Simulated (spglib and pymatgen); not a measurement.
Total pair distribution g(r) of the ideal crystal, all pairs weighted alike, broadened by a Gaussian of σ = 0.08 Å:

```csv
r (Å),g(r)
1.5,0.00
1.6,0.08
1.7,0.70
1.8,1.33
1.9,0.56
2.0,0.16
2.1,0.76
2.2,1.56
2.3,1.55
2.4,1.43
2.5,1.07
2.6,1.13
2.7,1.72
2.8,2.20
2.9,1.57
3.0,0.76
3.1,0.31
3.2,0.23
3.3,0.37
3.4,0.62
3.5,0.78
3.6,0.79
3.7,0.80
3.8,1.05
3.9,1.25
4.0,1.31
4.1,1.43
4.2,1.53
4.3,1.38
4.4,1.18
4.5,1.22
4.6,1.09
4.7,0.89
4.8,0.87
4.9,0.75
5.0,0.57
5.1,0.56
5.2,0.86
5.3,1.16
5.4,1.10
5.5,1.09
5.6,0.91
5.7,0.91
5.8,1.09
5.9,0.97
6.0,0.78
```

Problem. Pick the candidate that matches the pair distribution.
A) Er2MoO6, C2/c (No. 15), a = 16.2379 Å, b = 10.9109 Å, c = 5.2902 Å, α = γ = 90.00°, β = 108.44°
B) Mo2P3O11, C2 (No. 5), a = 12.1411 Å, b = 8.9177 Å, c = 9.1199 Å, α = γ = 90.00°, β = 114.47°
C) V3MoO6, R3, hexagonal axes (No. 146), a = b = 5.2330 Å, c = 14.2819 Å, α = β = 90.00°, γ = 120.00°
D) Dy2(MoO4)3, P-42₁m (No. 113), a = b = 7.3453 Å, c = 10.5437 Å, α = β = γ = 90.00°

Solution. A, Er2MoO6, C2/c (No. 15), a = 16.2379 Å, b = 10.9109 Å, c = 5.2902 Å, α = γ = 90.00°, β = 108.44°

Other candidates: Mo2P3O11, DFT-relaxed, Materials Project mp-32108; Dy2(MoO4)3, DFT-relaxed, Materials Project mp-1213120; V3MoO6, DFT-relaxed, Materials Project mp-1216518.

The structure is the DFT-relaxed one (GGA, GGA+U or r2SCAN) of Materials Project entry mp-31122. Worked out with spglib and pymatgen to 0.01 Å.
